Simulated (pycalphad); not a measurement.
## Phase fractions of Al-1.46Li-1.702Cu (wt.%)

CALPHAD calculation (pycalphad, COST 507 light-alloy database (1999)), 1 atm. The data set is of 1999 and partly superseded. Amounts are mole fractions of atoms. Kinetics are ignored, which matters at the lower temperatures.

```csv
T (K),liquid,fcc,ALCULI_T1,ALCULI_T2,ALLI
950,1.000,-,-,-,-
925,0.630,0.370,-,-,-
900,0.096,0.904,-,-,-
875,0.020,0.980,-,-,-
850,-,1.000,-,-,-
775,-,1.000,-,-,-
750,-,1.000,?,-,-
725,-,0.992,0.008,-,-
700,-,0.982,0.012,0.006,-
675,-,?,?,?,-
650,-,0.951,-,0.049,-
625,-,0.944,-,0.056,-
600,-,0.940,-,0.060,-
575,-,0.938,-,0.062,-
550,-,0.937,-,0.063,-
525,-,0.929,-,0.063,0.007
500,-,0.917,-,0.063,0.019
475,-,0.906,-,0.064,0.030
450,-,0.897,-,0.064,0.039
425,-,0.889,-,0.064,0.047
400,-,0.883,-,0.064,0.054
```

Task: What belongs in the gaps?

Result: 
- 750, ALCULI_T1: trace
- 675, fcc: 0.963
- 675, ALCULI_T1: 0.002
- 675, ALCULI_T2: 0.035

Database names, with the compositions (at.%) that they take in these runs: ALCULI_T1: Al 50 Li 25 Cu 25; ALCULI_T2: Al 57 Li 32 Cu 11; ALLI: Al 53 Li 47.
